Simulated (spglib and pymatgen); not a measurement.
An unreduced description of a crystal follows.

```cif
data_Li2Pd4Sn12
_chemical_formula_sum 'Li2 Pd4 Sn12'
_space_group_name_H-M_alt 'P 1'
_space_group_IT_number 1
_cell_length_a 9.45419
_cell_length_b 10.98042
_cell_length_c 12.85536
_cell_angle_alpha 148.666
_cell_angle_beta 137.343
_cell_angle_gamma 64.501
loop_
_space_group_symop_operation_xyz
  'x, y, z'
loop_
_atom_site_label
_atom_site_type_symbol
_atom_site_fract_x
_atom_site_fract_y
_atom_site_fract_z
_atom_site_occupancy
Li1 Li 0.14257 0.95363 0.45433 1
Li2 Li 0.64257 0.95363 0.45433 1
Pd1 Pd 0.96316 0.95363 0.77492 1
Pd2 Pd 0.82198 0.95363 0.13374 1
Pd3 Pd 0.46316 0.95363 0.77492 1
Pd4 Pd 0.32198 0.95363 0.13374 1
Sn1 Sn 0.47964 0.12777 0.12847 1
Sn2 Sn 0.48075 0.45363 0.13391 1
Sn3 Sn 0.16355 0.45363 0.13391 1
Sn4 Sn 0.66355 0.13643 0.81671 1
Sn5 Sn 0.30550 0.45363 0.45433 1
Sn6 Sn 0.30439 0.13643 0.45755 1
Sn7 Sn 0.80550 0.77949 0.78019 1
Sn8 Sn 0.97964 0.45363 0.45433 1
Sn9 Sn 0.62159 0.77083 0.09195 1
Sn10 Sn 0.80439 0.45363 0.77475 1
Sn11 Sn 0.98075 0.77083 0.45111 1
Sn12 Sn 0.12159 0.45363 0.77475 1
```

Question: What is the symmetry of this crystal? Give space group, standard cell and sites.

Answer: Tetragonal, point group 4/mmm, Pearson symbol tP18; the primitive cell holds 18 atoms. Sites, in one of the equivalent choices of origin:

Space group P4/mbm (No. 127); a = 6.6851 Å, b = 6.6851 Å, c = 8.7108 Å, α = 90.00°, β = 90.00°, γ = 90.00°

```tsv
atom	site	symmetry	x	y	z
Li	2b	4/m..	0.5000	0.5000	0.5000
Sn	4g	m.2m	0.3371	0.1629	0.0000
Sn	8k	..m	0.1586	0.3414	0.3204
Pd	4e	4..	0.0000	0.0000	0.1794
```

Coordinates from mp-569331 of the Materials Project (computed, not measured). Worked out with spglib and pymatgen to 0.01 Å.
